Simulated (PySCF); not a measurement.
HfOBr, SMILES [O]=[Hf][Br] (connectivity only; charge and spin as stated), neutral, multiplicity 2. Atoms are numbered in the order given.

```xyz
3

Hf     0.1979     0.7070     0.0000
O     -1.3387     1.5380     0.0000
Br    -0.1012    -1.8060     0.0000
```
Charge 0, spin multiplicity 2.

Geometry optimised at B3LYP-D3(BJ)/def2-TZVP. The multiplicity is an assumed one; other spin states were not compared. The def2 effective core potentials stand for the cores of Hf; spin–orbit coupling is left out.

Level of theory: B3LYP-D3(BJ)/def2-TZVP in PySCF.

Frequencies are harmonic and unscaled.

Question: List the normal modes with their intensities. (Estimate from the structure and the level; the computed values follow.)

Answer: 
```csv
mode,ν (cm⁻¹),IR (km/mol),moving atoms (share of kinetic energy)
1,144,10.9,"O 78 %, Br 15 %"
2,242,30.5,"Br 64 %, Hf 33 %"
3,944,153.4,"O 92 %, Hf 8 %"
```
